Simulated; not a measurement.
# Quick settings and what they miss: YAl₂Ge₂ (P1, 5 atoms in the cell)

Self-consistent single point.

```yaml
crystal:
  lattice:
    - [4.29086, 0.00000, 0.00000]
    - [-2.14543, 3.71599, 0.00000]
    - [0.00000, 0.00000, 6.62146]
  atoms:
    - { symbol: Y, position: [0.99861, 0.99408, 0.00401] }
    - { symbol: Al, position: [0.66275, 0.33405, 0.34429] }
    - { symbol: Al, position: [0.33797, 0.66886, 0.64502] }
    - { symbol: Ge, position: [0.67226, 0.35324, 0.74659] }
    - { symbol: Ge, position: [0.32841, 0.64977, 0.26008] }
```

Level of theory: PBEsol, PAW files made with PBE (plane waves).

Base settings: basis.ecutwfc = 420 eV; kpoints.mp_grid.grid = 8 8 5; hamiltonian.xc = pbesol; hamiltonian.pseudopotentials = {kind: paw} (the program's default PAW files); scf.occupations.method = methfessel_paxton; scf.occupations.width = 0.05 eV.

Tight run (finer mesh or higher cutoff; not a proven limit): basis.ecutwfc: 420 eV → 590 eV; kpoints.mp_grid.grid: 8 8 5 → 11 11 7; scf.convergence.dr2_threshold: default (1e-07 eV) → 1e-09 eV. It gave Fermi level (on the code's own zero) 9.35 eV; pressure -2.53 GPa; largest force (vector length) 0.732 eV/Å.

Quick runs, as changes from the base:
- A: the base itself
- B: basis.ecutwfc: 420 eV → 335 eV; kpoints.mp_grid.grid: 8 8 5 → 2 2 2; kpoints.mp_grid.shift: default → 0.5 0.5 0.5
- C: basis.ecutwfc: 420 eV → 250 eV; kpoints.mp_grid.grid: 8 8 5 → 6 6 6; scf.occupations.method: methfessel_paxton → fermi_dirac; scf.occupations.width: 0.05 eV → 0.272 eV; kpoints.mp_grid.shift: default → 0.5 0.5 0.5; scf.convergence.dr2_threshold: default (1e-07 eV) → 0.0001 eV
- D: basis.ecutwfc: 420 eV → 250 eV; kpoints.mp_grid.grid: 8 8 5 → 3 3 3; scf.convergence.dr2_threshold: default (1e-07 eV) → 0.001 eV
- E: basis.ecutwfc: 420 eV → 250 eV; kpoints.mp_grid.grid: 8 8 5 → 1 1 1; scf.occupations.method: methfessel_paxton → fermi_dirac; scf.occupations.width: 0.05 eV → 0.5 eV; kpoints.mp_grid.shift: default → 0.5 0.5 0.5
- F: basis.ecutwfc: 420 eV → 210 eV; kpoints.mp_grid.grid: 8 8 5 → 4 4 4; scf.occupations.method: methfessel_paxton → cold; scf.occupations.width: 0.05 eV → 0.2 eV

Energies are extrapolated to zero smearing width, which holds to low order in the width alone.

The count of work is k-points × plane waves × bands × iterations; it is no time. 

Pressures in the table are the program's without its Pulay estimate, at a fixed set of plane waves; the tight run's value above holds the estimate.

The starting cell comes from a database of computed structures (which also holds hypothetical and non-ambient phases and stackings), without a prior relaxation at this level. Its atoms were displaced at random from the sites of space group no. 164.

```csv
run,energy less tight (meV/atom),pressure less tight (GPa),largest miss in a force vector (eV/Å),count of work / tight
A,5.5,-0.07,0.027,0.21
B,-45.0,-1.24,0.630,0.0033
C,255.5,-12.93,0.104,0.048
D,279.3,-12.43,0.264,0.0050
E,304.4,-14.50,0.988,0.00070
F,1224.1,-47.68,0.126,0.013
```

Among the runs at the tight run's level, the energy misses run from 5.5 to 1224.1 meV/atom.

Keys are those of the program.
